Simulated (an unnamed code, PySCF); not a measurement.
Breaking the Mg1–I3 bond in FIMg (SMILES [F][Mg][I]) (multiplicity 1 held, fragments rigid). Energies count from the point at 2.532 Å.
Geometry at that point (charge 0, multiplicity 1):
```xyz
3

Mg     0.00000     0.00000    -1.60063
F      0.00000     0.00000    -3.35144
I      0.00000     0.00000     0.93152
```

R- and RO- levels are restricted; in cc, def2 and unpolarised 6-31G sets they are followed outwards from rest. U- levels take the lowest unrestricted solution at each point, which mixes spins at long bonds. Active spaces are followed from a long bond inwards. Left out are points that failed, MP2 points in a non-variational dive below the minimum, coupled-cluster points behind a sign of a changed root (a jump of the amplitudes, or a one-step jump against full CI or MRCI), small-basis points behind a change of solution, and semi-empirical points at long bonds. Levels need not reach the same state.

Frozen-core correlation. Filled d and f shells under p-block atoms count as core. Rows in 3-21G carry no dispersion term and start afresh at each structure; the Pople sets are all-electron and without relativity.

Programs: unnamed code (Gaussian orbitals); PySCF for 3-21G rows. Each number belongs to the level named beside it. In def2 rows elements past Kr take small-core potentials, without spin–orbit coupling.

Energies in kcal/mol.

| R (Å) | R-HF/3-21G | R-PBE/def2-TZVPPD | R-r2SCAN/def2-TZVPPD | U-wB97X-V/def2-TZVPPD | FIC-MRCISD+Q on CASSCF(6,4)/def2-TZVPPD |
|---|---|---|---|---|---|
| 2.026 | 68.4 | 50.4 | 49.8 | 49.3 | 53.9 |
| 2.279 | 15.4 | 9.2 | 8.7 | 8.4 | 10.2 |
| 2.532 | 0.0 | 0.0 | 0.0 | 0.0 | 0.0 |
| 2.785 | 1.9 | 4.5 | 5.2 | 5.6 | 4.4 |
| 3.039 | 11.1 | 14.3 | 15.7 | 16.8 | 14.6 |
| 3.418 | 29.0 | 31.0 | 33.5 | 36.0 | 32.6 |
| 3.798 | 46.5 | 46.0 | 49.7 | 53.9 | 49.2 |
| 4.431 | 70.8 | 64.4 | 69.9 | 75.6 | 69.4 |
| 5.064 | 89.0 | 75.6 | 82.5 | 83.2 | 78.2 |
| 5.824 | 104.3 | 82.7 | 90.7 | 85.3 | 80.8 |
| 6.837 | 116.6 | 86.8 | 95.5 | 85.6 | 81.3 |
| 8.103 | left out | 88.8 | 97.7 | 85.6 | 81.4 |

Doubts at one or more of the structures used: a restricted determinant that unrestricted orbitals would lower (R-HF/3-21G, R-PBE/def2-TZVPPD, R-r2SCAN/def2-TZVPPD); a spin-contaminated determinant (U-wB97X-V/def2-TZVPPD); active orbitals that take no part (FIC-MRCISD+Q on CASSCF(6,4)/def2-TZVPPD).

The unnamed code is a first-principles code.
